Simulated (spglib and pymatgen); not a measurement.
Space group R-3m, hexagonal axes (No. 166); a = b = 3.3834 Å, c = 19.0542 Å, α = β = 90.00°, γ = 120.00°

| atom | site | symmetry | x | y | z |
|---|---|---|---|---|---|
| Ta | 3a | -3m | 0.0000 | 0.0000 | 0.0000 |
| S | 6c | 3m | 0.0000 | 0.0000 | 0.2539 |

All Ta atoms are moved by 0.15 Å along [010], the rest is kept.

Question: Give the symmetry of the changed crystal and its independent sites.

Answer: Monoclinic, point group 2 (order 2, from 12), Pearson symbol mS6. Geometry alone; nothing is said of energy. Sites in one of the equivalent settings:

Space group C2 (No. 5); a = 5.860 Å, b = 3.383 Å, c = 6.645 Å, α = γ = 90.00°, β = 107.10°

```
atom  site  symmetry       x       y       z
----  ----  --------  ------  ------  ------
Ta      2a         2  0.0000  0.9557  0.0000
S       4c         1  0.2461  0.5000  0.2384
```

Coordinates from mp-555037 of the Materials Project (computed, not measured). Analysis: spglib and pymatgen, 0.01 Å.
